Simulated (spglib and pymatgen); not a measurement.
Space group R-3c, hexagonal axes (No. 167); a = b = 13.767 Å, c = 17.494 Å, α = β = 90.00°, γ = 120.00°

| atom | site | symmetry | x | y | z |
|---|---|---|---|---|---|
| Cs | 36f | 1 | 0.1836 | 0.1548 | 0.0962 |
| Br | 18e | .2 | 0.3776 | 0.3776 | 0.2500 |
| Br | 6a | 32 | 0.0000 | 0.0000 | 0.2500 |
| O | 6b | -3. | 0.0000 | 0.0000 | 0.0000 |

Problem. Decompose the zone-centre vibrations into irreducible representations and say which are IR or Raman active.

Solution. Point group -3m, 22 atoms in the primitive cell, 66 modes. Γ = 4A1g + 6A2g + 10Eg + 5A1u + 7A2u + 12Eu. Acoustic: A2u + Eu. IR active: 6A2u + 11Eu. Raman active: 4A1g + 10Eg. Silent: 6A2g + 5A1u. (Labels as in phonopy's character tables, standard setting.)

The structure is the DFT-relaxed one (GGA, GGA+U or r2SCAN) of Materials Project entry mp-1178399. By spglib and pymatgen, symprec 0.01 Å.
